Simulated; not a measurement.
# Ta2NOF MXene monolayer in a perpendicular field, part 3 of 4

What dipole does a perpendicular field induce in the Ta2NOF MXene monolayer? A positive field points along +c.

Plane-wave DFT, LDA, built-in PAW (the session's first sound run).

So far. Step 7 (Atoms held, field -0.3 V/Å): The dipole is -0.133 e·Å, -0.0742 e·Å from its value without field. Step 8 (Response, atoms held): The induced dipole is that of a conductor 5.36 Å thick.

### Step 9. Same geometry, cutoff 420 eV, functional LDA

This step: plane-wave DFT, LDA, built-in PAW.

The geometry is kept and the functional is LDA; other changes against the main runs: SCF threshold 1.0e-10 → 1.0e-09 eV and k-mesh 18×18×1 → 6×6×1.

File input.yaml:

```yaml
crystal:
  lattice:
    - [3.1079106586, 0.0, 0.0]
    - [-1.5539553293, 2.691529583, 0.0]
    - [0.0, 0.0, 22.6484885698]
  atoms:
    - { symbol: F, position: [0.3333333333, 0.6666666667, 0.3973775103] }
    - { symbol: Ta, position: [0.6666666667, 0.3333333333, 0.4583392964] }
    - { symbol: "N", position: [0.0, 0.0, 0.5042290572] }
    - { symbol: Ta, position: [0.3333333333, 0.6666666667, 0.5570067134] }
    - { symbol: O, position: [0.6666666667, 0.3333333333, 0.6026224897] }
kpoints:
  mp_grid: { grid: [6, 6, 1] }
hamiltonian:
  xc: lda
scf:
  occupations: { method: fermi_dirac, width: 0.05 }
  convergence: { dr2_threshold: 1.0e-09 }
efield:
  axis: 3
  dipole_correction: true
  ramp_position: 0.9279
  ramp_width: 0.1485
  amplitude: 0.1
output:
  write_potential: true
  write_density: true
  volumetric_format: npy
```

On the command line:

```
$ dft run input.yaml --threads 2 --pin off --max-ram 3072MiB --backend cpu --events-out ev --progress --plain --runs-dir out
```

Numbers of over 12 decimals in the logs are rounded to 6 here.

The log of the run:

```text
[...]
Crystal: 5 atoms, lattice volume = 189.455 Å³
Basis set: ecut = 420 eV, 3675 PW (Γ)
Bands: 27, of which v1, the nominal top of the filled ones, is band 22 counted from 1 (21 counted from 0)
Symmetry: 6 space group operations
[...]
k-points: 7 of 36 (time reversal used)
[...]
SCF iter   1: F=—  HF=-21095.795480 eV  |F-HF|=—  |Δ(HF+E_count)|=         —  Δρ=7.65e-2  dr2=1.59e1  ethr=3.10e-3  p=0.029 e·Å  D=2.75e-2 V/Å  ΔV_dip=-0.62 eV  dr2_dipole=5.88e-1  V_vac-E_F(+/−)=7.39/6.16 eV  ⟨swp⟩=9.7  Hψ=1125  notcnv=0
[...]
SCF iter  12: F=-21091.869239 eV  HF=-21091.869239 eV  |F-HF|=6.18e-11  |Δ(HF+E_count)|=   1.36e-9  Δρ=3.63e-7  dr2=2.33e-10  ethr=2.27e-12  p=-0.036 e·Å  D=-3.42e-2 V/Å  ΔV_dip=0.77 eV  dr2_dipole=2.05e-12  V_vac-E_F(+/−)=6.02/3.39 eV  ⟨swp⟩=7.7  Hψ=793  notcnv=0
SCF 1 converged in 12 iterations: F = -21091.869239 eV  dr2 = 2.33e-10
[...]
SCF converged after 12 iterations
Free energy (F): -21091.869239 eV
[...]
Internal energy: -21091.866872 eV  (E = F + TS)
E sigma→0 (E₀):  -21091.868056 eV
Entropy (-TS):   -0.002367 eV (-0.473 meV/atom)
Fermi energy:    1.535011 eV
Dipole field:    D = -0.034182 V/Å  (p = -0.035788 e·Å, saw-weighted, corrected)
Work function:   not extracted (applied field tilts the vacuum); planar V_es + V_field profile in the machine report
[...]
--- Band table (eV; the first three rows and the last of 7) ---
  k-point 0: bands = [... 18 lower, -3.4710, -3.4433, 0.0156, 0.0156, 1.0919, 2.6746, 2.8759, 3.2159, ... 1 higher]
  k-point 1: bands = [... 18 lower, -3.6947, -3.0718, -0.5248, 0.6274, 1.1388, 2.7327, 3.2756, 3.7112, ... 1 higher]
  k-point 2: bands = [... 18 lower, -3.7143, -3.5399, -1.0646, 1.7518, 2.1917, 2.9977, 4.0722, 4.2524, ... 1 higher]
  k-point 6: bands = [... 18 lower, -3.6799, -3.4787, 0.5976, 0.8917, 1.3509, 3.5893, 3.8434, 4.6627, ... 1 higher]
```

The job ended after 2.5 s (2 threads of AMD EPYC 7B13 (Zen 3), shared host; peak memory 0.41 GiB).

This step gave:

- energy at zero smearing: -21091.8681 eV
- dipole along the normal: -0.03579 e·Å

The dipole is -0.0358 e·Å.

### Step 10. Same geometry, cutoff 420 eV, functional LDA (run 2)

The same run in the opposite field.

Edit input.yaml of step 9 so:

```diff
@@ -23,3 +23,3 @@
   ramp_width: 0.1485
-  amplitude: 0.1
+  amplitude: -0.1
 output:
```

The log of the run:

```text
[...]
Crystal: 5 atoms, lattice volume = 189.455 Å³
Basis set: ecut = 420 eV, 3675 PW (Γ)
Bands: 27, of which v1, the nominal top of the filled ones, is band 22 counted from 1 (21 counted from 0)
Symmetry: 6 space group operations
[...]
k-points: 7 of 36 (time reversal used)
[...]
k-point 0: bands = [... 18 lower, -3.4982, -3.4834, -0.0012, -0.0012, 1.0857, 2.6767, 2.8987, 3.2003, ... 1 higher]
  k-point 1: bands = [... 18 lower, -3.7264, -3.1097, -0.5424, 0.6122, 1.1246, 2.7434, 3.2895, 3.6949, ... 1 higher]
  k-point 2: bands = [... 18 lower, -3.7498, -3.5775, -1.0915, 1.7415, 2.1765, 2.9870, 4.0568, 4.2371, ... 1 higher]
  k-point 6: bands = [... 18 lower, -3.7231, -3.5283, 0.5853, 0.8812, 1.3336, 3.5680, 3.8285, 4.6506, ... 1 higher]
[key lines of the parts left out:]
SCF converged after 12 iterations
Free energy (F): -21091.881344 eV
Fermi energy:    1.521962 eV
Dipole field:    D = -0.081432 V/Å  (p = -0.085259 e·Å, saw-weighted, corrected)
```

The job ended after 3.3 s (2 threads; peak memory 0.41 GiB).

The dipole is -0.0853 e·Å.

### Step 11. Response at this level

This step: plane-wave DFT, LDA, built-in PAW; response to a field along the normal, atoms held.

The two signs of the field give the slope at this level.

This step gave:

```
equivalent conductor thickness p/(ε₀AE) : 5.351 Å
```

The induced dipole is that of a conductor 5.35 Å thick.

### Step 12. Same geometry, cutoff 420 eV, functional PBE

This step: plane-wave DFT, PBE, built-in PAW.

The geometry is kept and the functional is PBE; other changes against the main runs: SCF threshold 1.0e-10 → 1.0e-09 eV and k-mesh 18×18×1 → 6×6×1.

Edit input.yaml of step 10 so:

```diff
@@ -14,3 +14,3 @@
 hamiltonian:
-  xc: lda
+  xc: pbe
 scf:
@@ -23,3 +23,3 @@
   ramp_width: 0.1485
-  amplitude: -0.1
+  amplitude: 0.1
 output:
```

The log of the run:

```text
[...]
Crystal: 5 atoms, lattice volume = 189.455 Å³
Basis set: ecut = 420 eV, 3675 PW (Γ)
Bands: 27, of which v1, the nominal top of the filled ones, is band 22 counted from 1 (21 counted from 0)
Symmetry: 6 space group operations
[...]
k-points: 7 of 36 (time reversal used)
[...]
k-point 0: bands = [... 18 lower, -3.0948, -3.0657, 0.4484, 0.4484, 1.5114, 3.1156, 3.2332, 3.6691, ... 1 higher]
  k-point 1: bands = [... 18 lower, -3.3142, -2.7067, -0.1101, 1.0595, 1.5559, 3.1890, 3.7048, 4.1631, ... 1 higher]
  k-point 2: bands = [... 18 lower, -3.3368, -3.1637, -0.6687, 2.1738, 2.6252, 3.4618, 4.5124, 4.7135, ... 1 higher]
  k-point 6: bands = [... 18 lower, -3.2951, -3.1191, 1.0141, 1.3135, 1.7646, 4.0553, 4.2875, 5.1152, ... 1 higher]
[key lines of the parts left out:]
SCF converged after 12 iterations
Free energy (F): -21627.328035 eV
Fermi energy:    1.954051 eV
Dipole field:    D = -0.034006 V/Å  (p = -0.035604 e·Å, saw-weighted, corrected)
```

The job ended after 2.7 s (2 threads; peak memory 0.42 GiB; 5.1 s of CPU time).

The dipole is -0.0356 e·Å.

### Step 13. Same geometry, cutoff 420 eV, functional PBE (run 2)

The same run in the opposite field.

Edit input.yaml of step 12 so:

```diff
@@ -23,3 +23,3 @@
   ramp_width: 0.1485
-  amplitude: 0.1
+  amplitude: -0.1
 output:
```

The log of the run:

```text
[...]
Crystal: 5 atoms, lattice volume = 189.455 Å³
Basis set: ecut = 420 eV, 3675 PW (Γ)
Bands: 27, of which v1, the nominal top of the filled ones, is band 22 counted from 1 (21 counted from 0)
Symmetry: 6 space group operations
[...]
k-points: 7 of 36 (time reversal used)
[...]
k-point 0: bands = [... 18 lower, -3.1224, -3.1060, 0.4315, 0.4315, 1.5045, 3.1128, 3.2711, 3.6535, ... 1 higher]
  k-point 1: bands = [... 18 lower, -3.3462, -2.7448, -0.1277, 1.0443, 1.5417, 3.2012, 3.7249, 4.1468, ... 1 higher]
  k-point 2: bands = [... 18 lower, -3.3726, -3.2016, -0.6954, 2.1635, 2.6100, 3.4513, 4.4975, 4.6981, ... 1 higher]
  k-point 6: bands = [... 18 lower, -3.3387, -3.1687, 1.0020, 1.3031, 1.7472, 4.0339, 4.2725, 5.1030, ... 1 higher]
[key lines of the parts left out:]
SCF converged after 12 iterations
Free energy (F): -21627.340108 eV
Fermi energy:    1.941097 eV
Dipole field:    D = -0.081279 V/Å  (p = -0.085099 e·Å, saw-weighted, corrected)
```

Elapsed: 3.8 s, on 2 threads; peak memory 0.42 GiB.

The dipole is -0.0851 e·Å.

### Step 14. Response at this level

This step: plane-wave DFT, PBE, built-in PAW; response to a field along the normal, atoms held.

The induced dipole is that of a conductor 5.35 Å thick.

### Step 15. Same geometry, cutoff 500 eV, functional r2SCAN

This step: plane-wave DFT, r2SCAN, built-in PAW.

The geometry is kept and the functional is r2SCAN; other changes against the main runs: SCF threshold 1.0e-10 → 1.0e-09 eV, cutoff 420 → 500 and k-mesh 18×18×1 → 6×6×1.

Edit input.yaml of step 13 so:

```diff
@@ -14,3 +14,3 @@
 hamiltonian:
-  xc: pbe
+  xc: r2scan
 scf:
@@ -23,3 +23,3 @@
   ramp_width: 0.1485
-  amplitude: -0.1
+  amplitude: 0.1
 output:
```

The log of the run:

```text
[...]
Crystal: 5 atoms, lattice volume = 189.455 Å³
Basis set: ecut = 500 eV, 4811 PW (Γ), exchange–correlation on 96×96×720 points (64 copies of the dense FFT grid, shifted against one another)
Bands: 27, of which v1, the nominal top of the filled ones, is band 22 counted from 1 (21 counted from 0)
Symmetry: 6 space group operations
[...]
k-points: 7 of 36 (time reversal used)
[...]
k-point 0: bands = [... 18 lower, -3.4762, -3.4418, 0.3463, 0.3463, 1.4414, 3.1721, 3.5285, 3.7016, ... 1 higher]
  k-point 1: bands = [... 18 lower, -3.6992, -3.0800, -0.2450, 0.9765, 1.4890, 3.3132, 3.8872, 4.1975, ... 1 higher]
  k-point 2: bands = [... 18 lower, -3.7325, -3.5253, -0.8666, 2.1586, 2.5751, 3.5597, 4.5959, 4.7724, ... 1 higher]
  k-point 6: bands = [... 18 lower, -3.6764, -3.5050, 0.9445, 1.2390, 1.6870, 4.1362, 4.3655, 5.1612, ... 1 higher]
[key lines of the parts left out:]
SCF converged after 12 iterations
Free energy (F): -21655.425837 eV
Fermi energy:    1.911499 eV
Dipole field:    D = -0.038548 V/Å  (p = -0.040360 e·Å, saw-weighted, corrected)
```

Wall time 9.4 s (2 threads); peak memory 0.73 GiB; 17 s of CPU time.

The dipole is -0.0404 e·Å.

### Step 16. Same geometry, cutoff 500 eV, functional r2SCAN (run 2)

The same run in the opposite field.

Edit input.yaml of step 15 so:

```diff
@@ -23,3 +23,3 @@
   ramp_width: 0.1485
-  amplitude: 0.1
+  amplitude: -0.1
 output:
```

The log of the run:

```text
[...]
Crystal: 5 atoms, lattice volume = 189.455 Å³
Basis set: ecut = 500 eV, 4811 PW (Γ), exchange–correlation on 96×96×720 points (64 copies of the dense FFT grid, shifted against one another)
Bands: 27, of which v1, the nominal top of the filled ones, is band 22 counted from 1 (21 counted from 0)
Symmetry: 6 space group operations
[...]
k-points: 7 of 36 (time reversal used)
[...]
k-point 0: bands = [... 18 lower, -3.5077, -3.4866, 0.3271, 0.3271, 1.4299, 3.1600, 3.5723, 3.6838, ... 1 higher]
  k-point 1: bands = [... 18 lower, -3.7349, -3.1224, -0.2649, 0.9589, 1.4725, 3.3133, 3.9085, 4.1788, ... 1 higher]
  k-point 2: bands = [... 18 lower, -3.7719, -3.5674, -0.8954, 2.1459, 2.5575, 3.5464, 4.5764, 4.7545, ... 1 higher]
  k-point 6: bands = [... 18 lower, -3.7239, -3.5587, 0.9300, 1.2266, 1.6674, 4.1122, 4.3483, 5.1463, ... 1 higher]
[key lines of the parts left out:]
SCF converged after 13 iterations
Free energy (F): -21655.438783 eV
Fermi energy:    1.896390 eV
Dipole field:    D = -0.085094 V/Å  (p = -0.089093 e·Å, saw-weighted, corrected)
```

The job ended after 7.5 s (2 threads; peak memory 0.73 GiB; 14 s of CPU time).

The dipole is -0.0891 e·Å.

### Step 17. Response at this level

This step: plane-wave DFT, r2SCAN, built-in PAW; response to a field along the normal, atoms held.

The induced dipole is that of a conductor 5.27 Å thick.

### Step 18. Same geometry, cutoff 420 eV, functional HSE06

This step: plane-wave DFT, HSE06, built-in PAW.

The geometry is kept and the functional is HSE06; other changes against the main runs: SCF threshold 1.0e-10 → 1.0e-09 eV and k-mesh 18×18×1 → 6×6×1.

Edit input.yaml of step 16 so:

```diff
@@ -14,3 +14,3 @@
 hamiltonian:
-  xc: r2scan
+  xc: hse06
 scf:
@@ -23,3 +23,3 @@
   ramp_width: 0.1485
-  amplitude: -0.1
+  amplitude: 0.1
 output:
```

The log of the run:

```text
[...]
Crystal: 5 atoms, lattice volume = 189.455 Å³
Basis set: ecut = 420 eV, 3675 PW (Γ)
Bands: 27, of which v1, the nominal top of the filled ones, is band 22 counted from 1 (21 counted from 0)
Symmetry: 6 space group operations
[...]
k-points: 7 of 36 (time reversal used)
[...]
k-point 0: bands = [... 18 lower, -4.2158, -4.2100, 0.0855, 0.0855, 1.2990, 3.3561]
  k-point 1: bands = [... 18 lower, -4.4620, -3.8302, -0.5973, 0.8225, 1.3586, 3.5361]
  k-point 2: bands = [... 18 lower, -4.5217, -4.3151, -1.3530, 2.1717, 2.6745, 3.8204]
  k-point 6: bands = [... 18 lower, -4.4972, -4.3536, 0.7688, 1.0514, 1.5684, 4.4754]
  guard bands above this table: 3 of the run's 27 bands. The solve was not asked for them (output.publish_guard_bands: true or output.eigenvalues: true publishes all)
[key lines of the parts left out:]
Free energy (F): -21627.858498 eV
Fermi energy:    1.862240 eV
Dipole field:    D = -0.040611 V/Å  (p = -0.042520 e·Å, saw-weighted, corrected)
```

Run time: 51 s. Hardware: 2 threads; peak memory 2.1 GiB; 96 s of CPU time.

The dipole is -0.0425 e·Å.

### Step 19. Same geometry, cutoff 420 eV, functional HSE06 (run 2)

The same run in the opposite field.

Edit input.yaml of step 18 so:

```diff
@@ -23,3 +23,3 @@
   ramp_width: 0.1485
-  amplitude: 0.1
+  amplitude: -0.1
 output:
```

The log of the run:

```text
[...]
Crystal: 5 atoms, lattice volume = 189.455 Å³
Basis set: ecut = 420 eV, 3675 PW (Γ)
Bands: 27, of which v1, the nominal top of the filled ones, is band 22 counted from 1 (21 counted from 0)
Symmetry: 6 space group operations
[...]
k-points: 7 of 36 (time reversal used)
[...]
--- Band table (eV; the first three rows and the last of 7) ---
  k-point 0: bands = [... 18 lower, -4.2487, -4.2487, 0.0657, 0.0657, 1.2860, 3.3519]
  k-point 1: bands = [... 18 lower, -4.4989, -3.8736, -0.6177, 0.8043, 1.3418, 3.5432]
  k-point 2: bands = [... 18 lower, -4.5624, -4.3581, -1.3821, 2.1591, 2.6565, 3.8077]
  k-point 6: bands = [... 18 lower, -4.5461, -4.4090, 0.7537, 1.0394, 1.5483, 4.4499]
[...]
[key lines of the parts left out:]
Free energy (F): -21627.871853 eV
Fermi energy:    1.847138 eV
Dipole field:    D = -0.086931 V/Å  (p = -0.091017 e·Å, saw-weighted, corrected)
```

Wall time 49 s (2 threads); peak memory 2.1 GiB; 95 s of CPU time.

The dipole is -0.0910 e·Å.

### Step 20. Comparing the runs

Times are for 2 threads of AMD EPYC 7B13 (Zen 3), shared host. The series side by side:

| no. | functional | field | dipole along the normal (e·Å) | time | memory (GiB) |
| --- | --- | --- | --- | --- | --- |
| 1 | lda | 0.1 V/Å | -0.03579 | 2.5 s | 0.41 |
| 2 | lda | -0.1 V/Å | -0.08526 | 3.3 s | 0.41 |
| 3 | pbe | 0.1 V/Å | -0.03560 | 2.7 s | 0.42 |
| 4 | pbe | -0.1 V/Å | -0.08510 | 3.8 s | 0.42 |
| 5 | r2scan | 0.1 V/Å | -0.04036 | 9.4 s | 0.73 |
| 6 | r2scan | -0.1 V/Å | -0.08909 | 7.5 s | 0.73 |
| 7 | hse06 | 0.1 V/Å | -0.04252 | 51 s | 2.1 |
| 8 | hse06 | -0.1 V/Å | -0.09102 | 49 s | 2.1 |

### Step 21. Response at this level

This step: plane-wave DFT, HSE06, built-in PAW; response to a field along the normal, atoms held.

The induced dipole is that of a conductor 5.25 Å thick.

[end of part 3 of 4]

[Logs are printed without paths, hosts, clocks, repeated set-up lines and the standing remarks that a program may print on its own settings, such as how far it seeks lower states.]

[Hosts, paths, dates, database ids (printed as entryN), source tags and the programs' standing remarks are cut or masked in the printed files.]

[Maps of the electrostatic potential energy from the program leave out the sawtooth potential of an applied field or a dipole correction, so their vacuum need not be flat; planar profiles and work functions include it.]
